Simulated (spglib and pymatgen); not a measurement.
La$_{4}$Sb$_{3}$: one structure

Space group I-43d (No. 220); a = 9.7205 Å, b = 9.7205 Å, c = 9.7205 Å, α = 90.00°, β = 90.00°, γ = 90.00°

```csv
atom,site,symmetry,x,y,z
La,16c,.3.,0.0704,0.0704,0.0704
Sb,12a,-4..,0.0000,0.2500,0.3750
```

Problem. List the strongest reflections for Mo Kα radiation (λ = 0.71073 Å).

Solution. Simulated powder pattern, Mo Kα, λ = 0.71073 Å (kinematic, ideal powder, no thermal factors, no anomalous dispersion; the 30 strongest lines at most, above 1 %, up to 2θ = 45°):

```tsv
2θ (°)	d (Å)	I/Imax (%)	hkl
10.28	3.968	3.1	(211)
11.87	3.437	3.1	(220)
13.28	3.074	100	(310)
15.72	2.598	67	(321)
18.82	2.174	13	(420)
19.75	2.072	11	(332)
20.63	1.984	17	(422)
21.49	1.906	25	(431)+(510)
23.10	1.775	1.7	(521)
26.05	1.577	31	(532)+(611)
26.74	1.537	14	(620)
27.41	1.500	17	(541)
28.71	1.433	4.3	(631)
29.34	1.403	7.7	(444)
29.96	1.375	1.8	(543)+(710)
30.57	1.348	3.0	(640)
31.17	1.323	20	(721)+(552)
31.75	1.299	6.4	(642)
33.46	1.235	6.1	(651)+(732)
35.62	1.162	3.1	(653)
36.14	1.146	5.0	(822)+(660)
36.66	1.130	12	(743)+(750)
37.67	1.101	5.2	(752)
39.15	1.061	2.7	(842)
39.64	1.048	13	(921)+(655)
40.59	1.025	10	(851)+(754)
41.52	1.003	4.5	(763)+(932)
43.34	0.962	3.1	(10 1 1)+(772)
43.78	0.953	1.8	(862)+(10 2 0)
44.22	0.944	5.8	(950)+(943)
```

Coordinates from mp-1223 of the Materials Project (computed, not measured). By spglib and pymatgen, symprec 0.01 Å.
